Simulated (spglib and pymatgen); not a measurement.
## Ce2ZrS5 in Pnma

```cif
data_Ce8S20Zr4
_chemical_formula_sum 'Ce8 Zr4 S20'
_space_group_name_H-M_alt 'Pnma'
_space_group_IT_number 62
_space_group_name_Hall '-P 2ac 2n'
_cell_length_a 11.59057
_cell_length_b 8.08838
_cell_length_c 7.41289
_cell_angle_alpha 90.000
_cell_angle_beta 90.000
_cell_angle_gamma 90.000
loop_
_space_group_symop_operation_xyz
  'x, y, z'
  '-x, -y, -z'
  '-x+1/2, -y, z+1/2'
  'x+1/2, y, -z+1/2'
  'x+1/2, -y+1/2, -z+1/2'
  '-x+1/2, y+1/2, z+1/2'
  '-x, y+1/2, -z'
  'x, -y+1/2, z'
loop_
_atom_site_label
_atom_site_type_symbol
_atom_site_symmetry_multiplicity
_atom_site_Wyckoff_symbol
_atom_site_fract_x
_atom_site_fract_y
_atom_site_fract_z
_atom_site_occupancy
Ce1 Ce 8 d 0.32575 0.00017 0.45427 1
Zr1 Zr 4 c 0.00841 0.75000 0.42601 1
S1 S 8 d 0.08069 0.03487 0.32906 1
S2 S 4 c 0.31225 0.25000 0.14859 1
S3 S 4 c 0.00395 0.75000 0.05533 1
S4 S 4 c 0.20747 0.25000 0.67012 1
```

Problem. How many optical modes are there at Γ, of which symmetry, and which show in IR and Raman spectra?

Solution. Point group mmm, 32 atoms in the primitive cell, 96 modes. Γ = 14Ag + 10B1g + 14B2g + 10B3g + 10Au + 14B1u + 10B2u + 14B3u. Acoustic: B1u + B2u + B3u. IR active: 13B1u + 9B2u + 13B3u. Raman active: 14Ag + 10B1g + 14B2g + 10B3g. Silent: 10Au. (Labels as in phonopy's character tables, standard setting.)

Structure: Materials Project mp-1203122, relaxed with DFT. By spglib and pymatgen, symprec 0.01 Å.
